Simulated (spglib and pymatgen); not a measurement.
Space group P6₂22 (No. 180); a = b = 4.7742 Å, c = 6.5840 Å, α = β = 90.00°, γ = 120.00°

| atom | site | symmetry | x | y | z |
|---|---|---|---|---|---|
| V | 3c | 222 | 0.5000 | 0.0000 | 0.0000 |
| Ge | 6i | ..2 | 0.1661 | 0.3321 | 0.0000 |

The cell is strained by +2 % along [111]; perpendicular directions and fractional coordinates are kept.

Task: Which space group has the crystal after this change?

Result: Monoclinic, point group 2 (order 2, from 12), Pearson symbol mS18. (No energy is implied.) Sites in one of the equivalent settings:

Space group C2 (No. 5); a = 4.8073 Å, b = 8.2692 Å, c = 6.6706 Å, α = γ = 90.00°, β = 91.08°

```csv
atom,site,symmetry,x,y,z
V,4c,1,0.2500,0.2500,0.8333
V,2b,2,0.0000,0.5000,0.5000
Ge,4c,1,0.2491,0.0830,0.1667
Ge,2b,2,0.5000,0.6661,0.5000
Ge,4c,1,0.2509,0.4170,0.1667
Ge,2b,2,0.5000,0.3339,0.5000
```

Structure: Materials Project mp-1084800, relaxed with DFT. (spglib and pymatgen; tolerance 0.01 Å.)
